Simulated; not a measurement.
# Bethe-Salpeter calculation for Rb2GeBr5Cl (vacancy-ordered double perovskite-derived) (I4mm)

How strongly are electron and hole bound in Rb2GeBr5Cl (vacancy-ordered double perovskite-derived) (I4mm), and what does that do to ε₂?

Main program and level: unnamed code; G0W0 and the Bethe-Salpeter equation on PBE, plane waves, PAW.

## 1. Starting point

It takes space group I4mm (No. 107, tetragonal). Conventional cell: a = 7.591 Å, b = 7.591 Å, c = 10.698 Å, α = 90.00°, β = 90.00°, γ = 90.00°. Nearest to Rb lie 10 Br at 3.79 to 3.80 Å and 2 Cl at 3.81 Å. Ge has 1 Cl at 2.34 Å and 5 Br at 2.52 to 2.53 Å nearest. Nearest to Cl lie 1 Ge at 2.34 Å and 4 Rb at 3.81 Å. Nearest to Br lie 1 Ge at 2.52 Å and 4 Rb at 3.79 to 3.80 Å. Br has 1 Ge at 2.53 Å and 4 Rb at 3.80 Å nearest. It derives from Rb2GeCl6. Farther neighbours and most contacts between anions are not listed.

The structure was relaxed with PBE. The runs that relaxed it are not among those shown.

## 2. The shift of the conduction bands

Now the one-shot GW correction: screening in the RPA, then the self-energy of the levels asked for. This step takes PAW set soft_1 files.

This step: G0W0 on PBE, plane waves, PAW; PAW set soft_1.

Contents of input.yaml:

```yaml
crystal:
  lattice:
    - [-3.7952591035, 3.7952591035, 5.3487544708]
    - [3.7952591035, -3.7952591035, 5.3487544708]
    - [3.7952591035, 3.7952591035, -5.3487544708]
  atoms:
    - { symbol: Rb, position: [0.2488435513, 0.7488435513, 0.5] }
    - { symbol: Rb, position: [0.7488435513, 0.2488435513, 0.5] }
    - { symbol: Ge, position: [-0.0027443698, -0.0027443698, 0.0] }
    - { symbol: Cl, position: [0.7787045271, 0.7787045271, 0.0] }
    - { symbol: Br, position: [0.2329323172, 0.7632493297, 0.0] }
    - { symbol: Br, position: [0.7632493297, 0.2329323172, 0.0] }
    - { symbol: Br, position: [0.2339894463, 0.2339894463, 0.0] }
    - { symbol: Br, position: [0.2329323172, 0.2329323172, 0.4696829876] }
    - { symbol: Br, position: [0.7632493297, 0.7632493297, 0.5303170124] }
kpoints:
  mp_grid: { grid: [4, 4, 4] }
hamiltonian:
  xc: pbe
  pseudopotentials: { kind: paw, paw: { folder: soft_1 } }
scf:
  occupations: { method: fixed }
gw:
  n_empty_bands: 1551
  ecut_chi: 170.0
  qp_bands: [v3, c3]
  qp_kpoints: band_edges
  screening: { model: contour_deformation }
```

On the command line:

```console
$ dft run input.yaml --threads 2 --pin off --max-ram 92160MiB --backend cuda --events-out ev --progress --plain --runs-dir out --devices 1 --max-vram 13GiB
```

Numbers of over 12 decimals in the logs are rounded to 6 here.

The program printed:

```text
GPUs: using 1 of 1 available (devices: 1).
Engine: dft, x86_64-unknown-linux-gnu
Pseudopotentials: kind: paw
Pseudopotential: Rb, paw, valence charge 9, recommended cutoff 420 eV (normal), soft_1/Rb.paw
Pseudopotential: Ge, paw, valence charge 14, recommended cutoff 420 eV (normal), soft_1/Ge.paw
Pseudopotential: Cl, paw, valence charge 7, recommended cutoff 420 eV (normal), soft_1/Cl.paw
Pseudopotential: Br, paw, valence charge 7, recommended cutoff 420 eV (normal), soft_1/Br.paw
Functional definition: PBE
  parameter kappa = 0.804
  parameter beta = 0.066725
  exchange = pbe_x(kappa = kappa, mu = beta*pi^2/3)
  correlation = pbe_c(beta = beta)
device memory: the entry about to start is reckoned to put 3.1 GiB on a device that reports 54.9 GiB free (of which the cap on the GPU budget leaves the run 13.0 GiB)
GPU FFT provider: cuFFT
GPU libraries: cuBLAS 13.8.2, cuFFT 12.4.0, cuSOLVER 12.3.4
Crystal: 9 atoms, lattice volume = 308.174 Å³
Basis set: ecut = 420 eV, 5977 PW (Γ)
Bands: 46, of which v1, the nominal top of the filled ones, is band 37 counted from 1 (36 counted from 0)
Symmetry: 8 space group operations
Space group: I4mm (ITA 107), of the structure as read, at distance tolerance 6.8e-5 Å
k-points: 13 of 64 (time reversal used)
Non-local potential: Rb, projectors of the file, l = 0: 3, l = 1: 2, l = 2: 2
Non-local potential: Ge, projectors of the file, l = 0: 2, l = 1: 2, l = 2: 3, l = 3: 1
Non-local potential: Cl, projectors of the file, l = 0: 2, l = 1: 2, l = 2: 1
Non-local potential: Br, projectors of the file, l = 0: 2, l = 1: 2, l = 2: 2
[...]
0    40      7.2447    -8.1661    -3.9132   -12.7548  0.7808     7.9317     7.9201  root
     1    35      1.7059   -19.7166     2.5055   -15.8056  0.7461     0.1872     0.3004  root ?
     1    36      1.7850   -19.6141     2.4225   -15.7693  0.7505     0.2540     0.3628  root ?
     1    37      1.9926   -20.1314     2.4003   -16.3155  0.7512     0.4890     0.5770  root
     1    38      3.5134   -12.3831    -2.7981   -15.7440  0.7760     4.0827     4.0760  root
[...]
2    35      1.4018   -19.1625     2.6037   -15.1478  0.7419    -0.1573    -0.0092  root ?
     2    36      1.4063   -19.3449     2.2810   -15.7531  0.7419    -0.0046     0.0955  root ?
[...]
4    35      1.5713   -19.4805     2.4944   -15.5966  0.7440     0.0606     0.1819  root ?
     4    36      1.6379   -19.5061     2.4586   -15.6419  0.7468     0.1157     0.2324  root ?
[...]
5    36      1.7892   -19.8307     2.4172   -16.0204  0.7475     0.2942     0.3961  root ?
[...]
6    35      1.6816   -19.5909     2.4943   -15.6915  0.7463     0.1598     0.2764  root ?
[...]
11    36      1.7245   -19.7280     2.4908   -15.8363  0.7460     0.2119     0.3237  root ?
    11    37      1.8008   -19.6682     2.4249   -15.8199  0.7505     0.2695     0.3774  root ?
[...]
12    35      1.4172   -19.3473     2.4077   -15.5667  0.7440    -0.0636     0.0444  root ?
    12    36      1.4172   -19.3473     2.4077   -15.5667  0.7440    -0.0636     0.0444  root ?
    12    37      2.0878   -20.0586     2.3201   -16.3067  0.7557     0.5713     0.6560  root
    12    38      3.8870   -12.8829    -3.0234   -16.5607  0.7682     4.5541     4.5415  root
    12    39      7.7156    -8.9119    -4.2119   -13.8466  0.7659     8.4592     8.4384  root
    12    40      7.7156    -8.9119    -4.2119   -13.8466  0.7659     8.4592     8.4384  root
[key lines of the parts left out:]
SCF converged after 10 iterations
Free energy (F): -25835.481146 eV
Fermi energy:    2.109141 eV
```

Run time: 5.6 min. Hardware: 1 × NVIDIA H100 80GB HBM3 (shared by 6 runs) with 2 threads of AMD EPYC 7R13 (Zen 3), shared host; peak memory 11 GiB.

Reading the cycles: dr2 is the Hartree energy of the density residual (eV), the measure of convergence; HF is the Harris–Foulkes estimate of the energy, which meets the free energy F at convergence.

Numbers from this step:

```yaml
bands_summed: 1588
rpa_eps_infinity_on_this_mesh_eigenvalues: 3.057, 3.182, 3.182
plane_waves_in_the_screening_matrix: 1471
q_points_in_the_mesh: 64
g0w0_gap_on_the_mesh: 2.800 eV
k_of_the_valence_top: 0, 0, 0
k_of_the_conduction_bottom: 0, 0, 0
starting_gap_on_the_mesh: 0.8633 eV
z_at_the_valence_top: 0.7560
z_at_the_conduction_bottom: 0.7830
least_direct_g0w0_gap_on_the_computed_points: 2.800 eV
```

The gap on the mesh goes from 0.86 eV to 2.80 eV, a correction of +1.94 eV. Between the two edge states, bare exchange in place of the xc potential would open the gap by 6.88 eV, and correlation takes back 4.94 eV.

The least gap on the mesh changes by +1.937 eV; this is taken as a rigid shift (scissors) of the empty bands in the next step.

## 3. The Bethe-Salpeter equation

Light makes an electron and a hole together. The Bethe-Salpeter equation adds their screened attraction and their exchange, in a window of bands around the gap. The screening is rebuilt for this mesh, statically, with 500 empty bands and 150 eV, which need not match the G0W0 run that gave the shift.

This step: Bethe-Salpeter equation with static RPA screening on PBE, plane waves, PAW; PAW set soft_1.

input.yaml, as its differences from that of step 2:

```diff
@@ -23,6 +23,14 @@
 gw:
-  n_empty_bands: 1551
-  ecut_chi: 170.0
-  qp_bands: [v3, c3]
-  qp_kpoints: band_edges
-  screening: { model: contour_deformation }
+  n_empty_bands: 500
+  ecut_chi: 150
+  qp_bands: [v1, c1]
+  qp_kpoints: []
+  bse:
+    transition_bands: [v17, c2]
+    qp_source: scissors
+    spin: both
+    broadening: 0.1
+    e_max: 8
+    de: 0.05
+    n_excitons: 12
+    scissors: 1.937
```

The program printed:

```text
GPUs: using 1 of 1 available (devices: 1).
[...]
GPU FFT provider: cuFFT
GPU libraries: cuBLAS 13.8.2, cuFFT 12.4.0, cuSOLVER 12.3.4
Crystal: 9 atoms, lattice volume = 308.174 Å³
Basis set: ecut = 420 eV, 5977 PW (Γ)
Bands: 46, of which v1, the nominal top of the filled ones, is band 37 counted from 1 (36 counted from 0)
[... 1 set-up line left out ...]
[...]
k-points: 13 of 64 (time reversal used)
[...]
GPU buffer pool allocated for 157464 grid points (all kernels)
[...]
SCF iter   1: F=—  HF=-25838.308881 eV  |F-HF|=—  |Δ(HF+E_count)|=         —  Δρ=3.49e-2  dr2=5.77e0  ethr=3.10e-3  ⟨swp⟩=5.7  Hψ=2262  notcnv=0  defer=82
[...]
SCF iter  10: F=-25835.481146 eV  HF=-25835.481146 eV  |F-HF|=5.44e-8  |Δ(HF+E_count)|=   3.50e-7  Δρ=2.46e-6  dr2=2.88e-8  ethr=1.35e-10  ⟨swp⟩=18.1  Hψ=3380  notcnv=0
SCF 1 converged in 10 iterations: F = -25835.481146 eV  dr2 = 2.88e-8
[...]
NSCF: frozen V_eff on 13 k-points
[...]
G₀W₀ screening: q 1/13
[... further progress lines ...]
BSE kernel: spin channel 1/2
BSE solve: spin channel 1/2
BSE kernel: spin channel 2/2
BSE solve: spin channel 2/2
[...]
SCF converged after 10 iterations
Free energy (F): -25835.481146 eV
[...]
Internal energy: -25835.481146 eV  (E = F + TS)
E sigma→0 (E₀):  -25835.481146 eV
Fermi energy:    2.109141 eV
[...]
--- Band table (eV; the first three rows and the last of 13) ---
  k-point 0: bands = [... 33 lower, 1.5298, 2.0049, 2.0049, 2.1091, 2.9724, 6.7232, 7.2447, 7.2447, ... 5 higher]
  k-point 1: bands = [... 33 lower, 1.4554, 1.7059, 1.7850, 1.9926, 3.5134, 7.4281, 7.5120, 7.5526, ... 5 higher]
  k-point 2: bands = [... 33 lower, 1.3869, 1.4018, 1.4063, 1.9798, 3.9649, 7.7414, 7.9401, 8.0116, ... 5 higher]
  k-point 12: bands = [... 33 lower, 1.3704, 1.4172, 1.4172, 2.0878, 3.8870, 7.7156, 7.7156, 8.2267, ... 5 higher]
--- G₀W₀: static screening alone, 64 q-points, 500 empty bands' worth ---
[...]
no quasiparticle row is asked (gw.qp_kpoints: []): no self-energy is formed
--- BSE, the full Hamiltonian: transition bands 21..39 (1-based), QP source scissors Δ = 1.9370 eV, η = 0.1000 eV ---
  direct gap over the transition bands E_g = 2.8003 eV
  independent-particle ε₂ (isotropic): the first peak in photon energy that reaches 0.5 of the largest value on the photon grid stands at 7.0000 eV
  singlet: D = 2193 transitions (at most N_k N_v N_c = 64·17·3), matrices of 9.65 MB by symmetry, their asymmetry as assembled 1.86e-13
    solver: dense (2193 poles)
    ε₂ (isotropic): the first peak in photon energy that reaches 0.5 of the largest value on the photon grid stands at 2.6000 eV
    lowest excitons Ω (binding E_g − Ω): Ω1 = 1.9662 eV (0.8340 eV) Ω2 = 2.0520 eV (0.7483 eV) Ω3 = 2.0520 eV (0.7483 eV)
  triplet (exchange-off; dark — its exciton energies are the physical product): D = 2193 transitions (at most N_k N_v N_c = 64·17·3), matrices of 9.65 MB by symmetry, their asymmetry as assembled 1.87e-13
    solver: dense (2193 poles)
[...]
```

It took 95 s on 1 × NVIDIA H100 80GB HBM3 (shared by 6 runs) with 2 threads; peak memory 4 GiB.

Numbers from this step:

```yaml
rpa_eps_infinity_on_this_mesh_eigenvalues: 3.055, 3.179, 3.179
lowest_singlet_exciton: 1.966 eV
binding_of_the_lowest_state_below_the_direct_gap: 0.8340 eV
first_strong_exciton_over_a_fiftieth_of_the_strongest_listed: 2.052 eV
direct_gap_of_the_transition_levels: 2.800 eV
transitions_in_the_window: 2193
lowest_triplet_exciton: 1.811 eV
triplet_binding: 0.9896 eV
```

The binding is 1.7 times the screened Coulomb term of one mesh cell (0.48 eV), so it is not shown settled.

The lowest singlet stands at 1.966 eV, 0.834 eV under the least direct gap on its mesh.

Singlet. Lines of the exciton spectrum (strongest = 100):

| position (eV) | lines merged | label | weight, relative |
| --- | --- | --- | --- |
| 1.966 | 1 | binding 0.834 eV | 0.0 |
| 2.052 | 2 | binding 0.748 eV | 7.1 |
| 2.471 | 1 | binding 0.329 eV | 0.0 |
| 2.567 | 2 | binding 0.233 eV | 25 |
| 2.595 | 2 | binding 0.205 eV | 100 |
| 2.624 | 1 | binding 0.176 eV | 0.0 |
| 2.645 | 1 | binding 0.156 eV | 81 |
| 2.784 | 2 | binding 0.016 eV | 65 |

Labels count from the least direct gap. A state built on deeper or higher bands can be bound though it lies near or above that gap.

The ε₂ has structure finer than the step of the table below, so its rows give means over 0.25 eV, whole bins alone (the curve runs from 0 to 8 eV). Peaks (eV: height): BSE xx=yy 2.600: 1.84, 5.650: 3.67, 6.350: 2.01, 7.150: 3.27; BSE zz 2.650: 2.16, 5.850: 3.71, 6.350: 2.71, 7.450: 1.62; no interaction, no local fields xx=yy 3.800: 1.48, 7.000: 4.77, 7.900: 2.48; no interaction, no local fields zz 3.900: 1.64, 7.300: 4.02.

Lorentzian half-width 0.1 eV; transition window only. Limits: finite bands, cutoff and mesh; no spin-orbit coupling; exciton not shown settled in the k mesh. Table of ε₂ by photon energy; means over each step:

| photon energy (eV) | BSE xx=yy | BSE zz | no interaction, no local fields xx=yy | no interaction, no local fields zz |
| --- | --- | --- | --- | --- |
| 0.25 | 0.00245 | 0.00198 | 0.00135 | 0.00111 |
| 0.50 | 0.00510 | 0.00412 | 0.00274 | 0.00227 |
| 0.75 | 0.00824 | 0.00663 | 0.00425 | 0.00352 |
| 1.00 | 0.0123 | 0.00982 | 0.00595 | 0.00493 |
| 1.25 | 0.0182 | 0.0143 | 0.00793 | 0.00658 |
| 1.50 | 0.0281 | 0.0212 | 0.0104 | 0.00860 |
| 1.75 | 0.0507 | 0.0337 | 0.0135 | 0.0112 |
| 2.00 | 0.135 | 0.0618 | 0.0178 | 0.0147 |
| 2.25 | 0.224 | 0.157 | 0.0244 | 0.0200 |
| 2.50 | 1.09 | 0.903 | 0.0365 | 0.0286 |
| 2.75 | 1.26 | 1.19 | 0.0779 | 0.0454 |
| 3.00 | 0.472 | 0.348 | 0.134 | 0.0928 |
| 3.25 | 0.243 | 0.211 | 0.340 | 0.395 |
| 3.50 | 0.374 | 0.308 | 0.630 | 0.616 |
| 3.75 | 0.507 | 0.442 | 1.15 | 0.841 |
| 4.00 | 0.385 | 0.420 | 1.22 | 1.19 |
| 4.25 | 0.487 | 0.433 | 1.22 | 0.928 |
| 4.50 | 0.380 | 0.301 | 1.00 | 0.830 |
| 4.75 | 0.248 | 0.172 | 0.522 | 0.339 |
| 5.00 | 0.273 | 0.175 | 0.289 | 0.214 |
| 5.25 | 0.424 | 0.222 | 0.205 | 0.160 |
| 5.50 | 1.81 | 0.419 | 0.193 | 0.108 |
| 5.75 | 2.00 | 2.14 | 0.187 | 0.113 |
| 6.00 | 0.917 | 1.79 | 0.200 | 0.131 |
| 6.25 | 1.83 | 1.88 | 0.396 | 0.224 |
| 6.50 | 1.25 | 1.43 | 1.00 | 0.589 |
| 6.75 | 1.08 | 0.708 | 2.76 | 1.64 |
| 7.00 | 2.22 | 0.711 | 4.39 | 3.41 |
| 7.25 | 2.74 | 1.15 | 3.02 | 3.75 |
| 7.50 | 1.57 | 1.43 | 1.52 | 1.96 |
| 7.75 | 1.22 | 0.949 | 1.75 | 1.04 |

Lorentzian half-width 0.1 eV; transition window only. The ε₁ by photon energy:

| photon energy (eV) | BSE xx=yy | BSE zz | no interaction, no local fields xx=yy | no interaction, no local fields zz |
| --- | --- | --- | --- | --- |
| 0.0 | 1.79 | 1.64 | 1.78 | 1.63 |
| 0.5 | 1.80 | 1.65 | 1.78 | 1.64 |
| 1.0 | 1.84 | 1.69 | 1.80 | 1.65 |
| 1.5 | 1.93 | 1.76 | 1.84 | 1.69 |
| 2.0 | 2.16 | 1.93 | 1.91 | 1.74 |
| 2.5 | 2.88 | 2.67 | 2.03 | 1.84 |
| 3.0 | 1.15 | 1.19 | 2.22 | 2.08 |
| 3.5 | 1.75 | 1.60 | 2.23 | 1.82 |
| 4.0 | 1.62 | 1.47 | 1.82 | 1.28 |
| 4.5 | 1.54 | 1.34 | 1.08 | 0.919 |
| 5.0 | 2.08 | 1.77 | 1.36 | 1.31 |
| 5.5 | 3.55 | 2.54 | 1.80 | 1.60 |
| 6.0 | 1.60 | 0.658 | 2.33 | 2.03 |
| 6.5 | 0.717 | -0.0478 | 3.61 | 2.87 |
| 7.0 | 2.16 | 0.978 | 1.83 | 2.36 |
| 7.5 | -0.209 | 0.389 | 0.115 | -1.03 |
| 8.0 | -0.393 | 0.409 | 0.147 | 0.133 |

## 4. Summary of results

```json
{
  "direct gap of the transition levels": "2.800 eV",
  "lowest singlet exciton": "1.966 eV (not shown settled in the k mesh)",
  "binding of the lowest state below the direct gap": "0.834 eV (not shown settled in the k mesh)",
  "first strong exciton (over a fiftieth of the strongest listed)": "2.052 eV (not shown settled in the k mesh)",
  "lowest triplet exciton": "1.811 eV (not shown settled in the k mesh)",
  "BSE settings": "4×4×4 mesh, bands v17 to c2, scissors 1.937 eV, screening to 150 eV, broadening 0.1 eV",
  "known limits": "not at the basis limit; no spin-orbit coupling"
}
```

**Reading.** The lowest singlet lies at 1.966 eV, 0.834 eV below the direct gap of 2.800 eV; it is dark (under 2 % of the strongest listed), and the first strong state is at 2.052 eV. The lowest triplet lies 156 meV below the lowest singlet, which need not be its partner. Averaged over the axes and within the window, the tallest peak of ε₂ lies at 7.0 eV without the electron-hole interaction and at 5.7 eV with it (not always the same feature), and its height goes from 4.3 to 2.7; the share of the area under ε₂ that lies below the direct gap goes from 1 % (broadening alone) to 12 %. One cell of this mesh carries a screened Coulomb term of about 0.48 eV (Madelung constant of a cube times e² over ε∞ and the supercell's size, a rough estimate for this lattice), and the binding is 1.7 times that, so this mesh alone does not show it settled. A rigid shift treats all transitions alike. In the G0W0 table the openings from the upper filled bands to the empty bands at the same k run from +1.82 to +2.17 eV (median +2.01), where the shift is +1.94 eV, so peaks stand off by such differences. Screening is static and electronic alone, with no phonons, and the spectrum holds only transitions inside the band window. The many-body steps are scalar-relativistic: spin-orbit coupling is not in them.

[Paths, hosts, dates, memory and timing lines, banners, echoed tables and standing remarks are left out of the program output.]

[Logs are printed without paths, hosts, clocks, repeated set-up lines and the standing remarks that a program may print on its own settings, such as how far it seeks lower states.]

[Runs of the session that timed out or met a known fault of the program may be left out.]

[Cells called generated may have been cut or substituted from an entry of the Crystallography Open Database or the Materials Project.]

[Hosts, paths, dates, database ids (printed as entryN), source tags and the programs' standing remarks are cut or masked in the printed files.]
